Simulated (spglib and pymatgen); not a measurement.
Simulated powder pattern, Co Kα, λ = 1.79026 Å (kinematic, ideal powder, no thermal factors, no anomalous dispersion; the 14 strongest lines at most, above 1 %, up to 2θ = 90°):

| 2θ (°) | I/Imax (%) |
|---|---|
| 21.12 | 47 |
| 21.22 | 39 |
| 33.84 | 41 |
| 37.02 | 100 |
| 37.26 | 17 |
| 43.22 | 34 |
| 48.44 | 15 |
| 48.58 | 43 |
| 51.02 | 25 |
| 58.18 | 12 |
| 58.39 | 12 |
| 66.71 | 16 |
| 66.87 | 26 |
| 78.82 | 12 |

Problem. Which structure gives this pattern?
A. Sr2IrO4, I4₁/acd, origin choice 1 (No. 142), a = b = 5.4651 Å, c = 25.9583 Å, α = β = γ = 90.00°
B. Sr4IrO6, R-3c, hexagonal axes (No. 167), a = b = 9.7680 Å, c = 11.8802 Å, α = β = 90.00°, γ = 120.00°
C. Nd2Ir2O7, Fd-3m, origin choice 1 (No. 227), a = b = c = 10.4101 Å, α = β = γ = 90.00°
D. Sr(IO3)2, C2/c (No. 15), a = 11.9773 Å, b = 7.9646 Å, c = 7.9213 Å, α = γ = 90.00°, β = 126.92°

Solution. B, Sr4IrO6, R-3c, hexagonal axes (No. 167), a = b = 9.7680 Å, c = 11.8802 Å, α = β = 90.00°, γ = 120.00°

Other candidates: Sr(IO3)2, DFT-relaxed, Materials Project mp-754521; Nd2Ir2O7, DFT-relaxed, Materials Project mp-1190299; Sr2IrO4, DFT-relaxed, Materials Project mp-4998.

The structure is the DFT-relaxed one (GGA, GGA+U or r2SCAN) of Materials Project entry mp-9039. Analysis: spglib and pymatgen, 0.01 Å.
